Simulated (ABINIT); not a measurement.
Band structure of SrAl2 (P1, 6 atoms in the cell).

```
CELL_PARAMETERS angstrom
      0.00000     4.12875     4.12875
      4.12875     0.00000     4.12875
      4.12875     4.12875     0.00000
ATOMIC_POSITIONS crystal
  Sr 0.99459 0.98938 0.00871
  Sr 0.25824 0.25768 0.24565
  Al 0.62351 0.61752 0.62898
  Al 0.12190 0.62370 0.63453
  Al 0.62450 0.63207 0.11010
  Al 0.62726 0.12965 0.62204
```

Computed with LDA (PW92), PAW (JTH v2.0 LDA PAW) (plane waves; ABINIT).

Settings: pseudos = [Sr.LDA_PW-JTH.xml, Al.LDA_PW-JTH.xml]; ecut = 21 Ha; pawecutdg = 42 Ha; ixc = 7; occopt = 7; tsmear = 0.00367493 Ha; ngkpt = 4 4 4; nshiftk = 1; shiftk = 0 0 0; potentials = JTH v2.0 LDA PAW; kptopt = 1; nstep = 100; tolvrs1 = 1e-11.

The starting cell comes from a database of computed structures (which also holds hypothetical and non-ambient phases and stackings), without a prior relaxation at this level. Its atoms were displaced at random from the sites of space group no. 227.

These are the values that this program gave, and no reference: the one-centre exchange-correlation terms come from a truncated expansion.

Levels in eV from the Fermi level, bands 13 to 20:
```json
[
 {"point": "Γ", "13": "-2.22", "14": "-1.50", "15": "-1.45", "16": "-1.42", "17": "-1.00", "18": "-0.99", "19": "1.44", "20": "3.51"},
 {"point": "X", "13": "-2.24", "14": "-2.22", "15": "0.92", "16": "0.98", "17": "1.63", "18": "1.69", "19": "1.72", "20": "1.75"},
 {"point": "W", "13": "-0.83", "14": "-0.79", "15": "-0.56", "16": "-0.52", "17": "1.34", "18": "1.51", "19": "2.49", "20": "2.68"},
 {"point": "K", "13": "-1.91", "14": "-0.82", "15": "0.07", "16": "0.09", "17": "0.85", "18": "1.52", "19": "2.37", "20": "2.57"},
 {"point": "L", "13": "-2.47", "14": "-0.84", "15": "-0.81", "16": "0.94", "17": "1.05", "18": "1.07", "19": "2.28", "20": "2.37"},
 {"point": "U", "13": "-1.90", "14": "-0.81", "15": "0.00", "16": "0.14", "17": "0.90", "18": "1.46", "19": "2.36", "20": "2.61"}
]
```

Bands cross the Fermi level along this path, so the cell is metallic at this level.
